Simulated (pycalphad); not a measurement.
CALPHAD calculation (pycalphad, COST 507 light-alloy database (1999)), 1 atm. The data set is of 1999 and partly superseded.

Molar enthalpy of Al-8.06Sn-3.21Zn (at.%) in equilibrium (SER reference):

```tsv
T (K)	H (kJ/mol)	phases
1100	35.50	liquid
1060	34.24	liquid
1020	32.98	liquid
980	31.72	liquid
940	30.47	liquid
920	29.84	liquid
900	29.21	liquid
860	22.20	fcc + liquid
820	17.19	fcc + liquid
780	15.21	fcc + liquid
740	13.67	fcc + liquid
700	12.29	fcc + liquid
660	11.00	fcc + liquid
620	9.77	fcc + liquid
580	8.59	fcc + liquid
540	7.44	fcc + liquid
500	6.31	fcc + liquid
480	5.15	fcc + bct (Sn)
460	4.61	fcc + bct (Sn)
420	3.52	fcc + bct (Sn) + hcp (Zn)
380	2.31	fcc + bct (Sn) + hcp (Zn)
```

Cooling from 900 K to 480 K, across the freezing range, releases 24.1 kJ/mol, or 676 J/g. The slope is 31 J/(mol K) in the liquid and 27 J/(mol K) just below the solidus, where it includes any heat of precipitation. Liquidus 884 K, solidus 481 K. Changes were sought between steps of 20 K, so a narrower field can be missed.
